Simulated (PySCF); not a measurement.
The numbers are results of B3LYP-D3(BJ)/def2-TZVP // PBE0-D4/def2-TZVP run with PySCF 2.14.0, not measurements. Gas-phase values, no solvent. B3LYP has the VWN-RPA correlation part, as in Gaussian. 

Reference species (SMILES): `[SiH3]` (neutral, multiplicity 2).

```yaml
dipole_moment: 0.07 D
```

Changed species: `[AlH2]` (radical fragment; the reference has radical fragment).

Problem. Give the shifts of the dipole moment.

Solution. the dipole moment rises by 0.43 D, to 0.50 D.
